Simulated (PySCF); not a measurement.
## From computed data to an observable: entropy of an ideal gas

disilanyl anion (H5Si2), SMILES [SiH3][SiH2-], charge -1.

Coordinates come from a PBE-D3(BJ)/def2-SVPD optimisation.

PySCF with PBE-D3(BJ)/def2-SVPD gives the harmonic wavenumbers 163, 368, 371, 378, 640, 667, 861, 893, 924, 924, 1876, 1880, 1975, 2015, 2016 cm⁻¹ and the rotational temperatures 2.3377, 0.2470, 0.2458 K. The molar mass is 61.21 g/mol, the symmetry number 1, the spin multiplicity 1.

Task: Work out the entropy at 298.15 K and 1 atm in the rigid-rotor, harmonic-oscillator model.

Result: 
Translation (Sackur–Tetrode at 1 atm): S = R[1.5 ln M + 2.5 ln T − 1.16487] = 160.1 J/(mol K).
Rotation: q = (√π/σ) T^1.5/√(θA θB θC) = 24200, S = R[ln q + 3/2] = 96.4 J/(mol K).
Vibration: with u = 1.4388 ν/T, each mode gives R[u/(e^u − 1) − ln(1 − e^−u)]:
```csv
ν (cm⁻¹),modes,u,S (J/(mol K))
163,1,0.79,10.52
368,1,1.78,4.55
371,1,1.79,4.50
378,1,1.82,4.38
640,1,3.09,1.61
667,1,3.22,1.45
861,1,4.15,0.68
893,1,4.31,0.60
924,2,4.46,1.06
1876,1,9.05,0.01
1880,1,9.07,0.01
1975,1,9.53,0.01
2015,1,9.72,0.01
2016,1,9.73,0.01
```
These are all the modes. Sum 29.4 J/(mol K).
Spin: R ln 1 = 0.0 J/(mol K).
Total 285.9 J/(mol K); the program's own thermochemistry gives 285.9. Translation makes up 56 % and vibration 10 %. Anharmonicity, hindered rotation and orbital degeneracy are left out.
